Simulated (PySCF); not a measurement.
Gas-phase reaction: W2O6 + 4 Cl = 2 WO2Cl2 + 2 O

Energies from PySCF (xtb for GFN2), thermal terms from the rigid-rotor harmonic-oscillator model, ideal gas at 1 bar. † marks an energy on the PBE0/def2-TZVP geometry and frequencies; other levels use their own. MP2 freezes the core. Open shells (unrestricted): Cl (multiplicity 2, electronic degeneracy 6), O (multiplicity 3, electronic degeneracy 9); the rest are closed-shell singlets. GFN2 has no spin-polarisation term. Spin-orbit splitting is ignored; it lowers the true energy and changes the entropy of Cl, O. W: scalar-relativistic def2 core potential, no spin-orbit coupling. W2O6: computed as isolated molecules; such fragments, hydroxides, amides, oligomers or adducts are transient or little studied in the gas. MP2 isn't extrapolated to the basis-set limit; its ΔH°(298 K) is -100.5 kJ in def2-SVP and -118.3 kJ in def2-TZVPP. The harmonic model lacks anharmonicity and excited electronic states, which grow with temperature; levels with a mode under 35 cm⁻¹ are left out. Soft modes under 120 cm⁻¹ make the harmonic entropy rough for W2O6, WO2Cl2.

```csv
level,"ΔE electronic, kJ","ΔH°(298 K), kJ","ΔS°(298 K), J/K","ΔG°(1600 K), kJ"
GFN2-xTB,394,393,-81,537
HF/def2-TZVP†,-241,-247,-59,-148
M06-2X/def2-TZVP†,-115,-121,-59,-22
MP2/def2-SVP†,-94,-100,-59,-1
PBE/def2-TZVP†,-100,-107,-59,-8
PBE0/def2-QZVP†,-130,-137,-59,-38
PBE0/def2-SVP†,-145,-151,-59,-52
LDA/def2-TZVP†,-74,-80,-59,19
```
ΔH° is lowest at HF/def2-TZVP† and highest at GFN2-xTB. No reference value is set beside these.
